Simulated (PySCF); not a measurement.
# Exercise with solution: oscillator strength and radiative lifetime

H4Si2, SMILES [SiH2]=[SiH2].

Coordinates come from a B3LYP-D3(BJ)/def2-TZVP optimisation.

PySCF with TDA-LC-ωPBE/def2-TZVPD puts the first singlet state with f over 0.02 at 4.21 eV (vertical), with the transition dipole (-2.083, -0.563, 0.000) in atomic units.

**Question.** Find the oscillator strength, the wavelength and the radiative lifetime that this transition would have in vacuum if emission retraced absorption.

**Answer.** 
|μ|² = 4.6559 au, so |μ| = 5.48 D. ΔE = 4.21/27.211 = 0.1547 hartree. f = (2/3) ΔE |μ|² = 0.480 (the program prints 0.480).
λ = 1239.84/4.21 = 294 nm; ν = 33956 cm⁻¹.
Einstein's coefficient A = 0.6670 ν² f s⁻¹ (ν in cm⁻¹) = 3.7e8 s⁻¹, so τ = 1/A = 2.7 ns. This state is S1. The figure is the radiative limit of this one transition; relaxation, internal conversion, crossing to triplets and a medium change what is measured.
